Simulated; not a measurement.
**Convergence test for Y3Be (P1, 8 atoms in the cell)**

```
CELL_PARAMETERS angstrom
      7.12775     0.00000     0.00000
     -3.56388     6.17281     0.00000
      0.00000     0.00000     5.71701
ATOMIC_POSITIONS crystal
  Y  0.83675 0.66609 0.26239
  Y  0.16436 0.84921 0.77929
  Y  0.31722 0.14822 0.25500
  Y  0.17137 0.33634 0.73755
  Y  0.83640 0.16187 0.24776
  Y  0.67139 0.81326 0.73649
  Be 0.33063 0.66912 0.24080
  Be 0.67187 0.35588 0.74073
```

Method of the run: PBE (plane waves, PAW).

The starting cell was generated: these elements placed on a structure prototype, without a prior relaxation; it need not be a known phase or ordering of this composition. Its atoms were displaced at random. In the base run, with a pressure of about -6 GPa the cell is away from its equilibrium volume at this level. In the base run, forces exceed 1 eV/Å. The program's pressure includes its estimate of the finite-basis (Pulay) stress.

Held fixed: hamiltonian.xc = pbe; hamiltonian.pseudopotentials = {kind: paw} (the program's default PAW files); scf.occupations.method = fermi_dirac; scf.occupations.width = 0.05 eV.

ΔF is the free energy per atom less that of the last row (9 9 9).

```
kpoints.mp_grid.grid  ΔF (meV/atom)  pressure (GPa)  largest force (eV/Å)  k-points  iterations
--------------------  -------------  --------------  --------------------  --------  ----------
1 1 1                         -70.4           -7.49                 1.713         1           8
2 2 2                           7.2           -5.33                 1.202         8           7
3 3 3                           5.6           -5.52                 1.141        14           7
4 4 4                          0.25           -5.55                 1.155        36           7
5 5 5                         -0.15           -5.58                 1.156        63           7
5 5 6                          0.04           -5.58                 1.151        76           7
6 6 7                          0.08           -5.58                 1.155       128           7
7 7 8                         -0.09           -5.58                 1.156       197           7
9 9 9                          0.00           -5.58                 1.156       365           7
```

Largest force within 0.01 eV/Å of the last row: from kpoints.mp_grid.grid = 4 4 4 on; the one before it is off by 0.015 eV/Å. The value it settles on is 1.156 eV/Å at this level of theory and with the other settings as held.

Energy within 1 meV/atom of the last row: from kpoints.mp_grid.grid = 4 4 4 on; the one before it is off by 5.6 meV/atom.

Left out of this page: 1 run of the series stopped by limits of time or memory.

Keys are those of the program.
